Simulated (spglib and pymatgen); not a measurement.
```
CELL_PARAMETERS angstrom
      5.22524     0.00000     0.00000
     -2.61262     4.52519     0.00000
      0.00000     0.00000     9.69047
ATOMIC_POSITIONS crystal
  Ba 0.00000 0.00000 0.50000
  Ba 0.00000 0.00000 0.00000
  Re 0.66667 0.33333 0.75000
  Re 0.33333 0.66667 0.25000
  H  0.53321 0.06643 0.87364
  H  0.46679 0.93357 0.12636
  H  0.46679 0.53321 0.37364
  H  0.53321 0.46679 0.62636
  H  0.93357 0.46679 0.87364
  H  0.06643 0.53321 0.12636
  H  0.46679 0.93357 0.37364
  H  0.53321 0.06643 0.62636
  H  0.53321 0.46679 0.87364
  H  0.46679 0.53321 0.12636
  H  0.06643 0.53321 0.37364
  H  0.93357 0.46679 0.62636
  H  0.29943 0.14971 0.75000
  H  0.70057 0.85029 0.25000
  H  0.14971 0.29943 0.25000
  H  0.85029 0.70057 0.75000
  H  0.85029 0.14971 0.75000
  H  0.14971 0.85029 0.25000
```

Q: Give it as an XYZ file.

A: 
```xyz
22
Lattice="5.2252 0.0000 0.0000 -2.6126 4.5252 0.0000 0.0000 0.0000 9.6905" Properties=species:S:1:pos:R:3 pbc="T T T"
Ba     0.0000     0.0000     4.8452
Ba     0.0000     0.0000     0.0000
Re     2.6126     1.5084     7.2679
Re     0.0000     3.0168     2.4226
H      2.6126     0.3006     8.4660
H      0.0000     4.2246     1.2245
H      1.0460     2.4129     3.6207
H      1.5666     2.1123     6.0697
H      3.6586     2.1123     8.4660
H     -1.0460     2.4129     1.2245
H      0.0000     4.2246     3.6207
H      2.6126     0.3006     6.0697
H      1.5666     2.1123     8.4660
H      1.0460     2.4129     1.2245
H     -1.0460     2.4129     3.6207
H      3.6586     2.1123     6.0697
H      1.1734     0.6775     7.2679
H      1.4392     3.8477     2.4226
H      0.0000     1.3550     2.4226
H      2.6126     3.1702     7.2679
H      4.0518     0.6775     7.2679
H     -1.4392     3.8477     2.4226
```

The structure is the DFT-relaxed one (GGA, GGA+U or r2SCAN) of Materials Project entry mp-28911. Analysis: spglib and pymatgen, 0.01 Å.
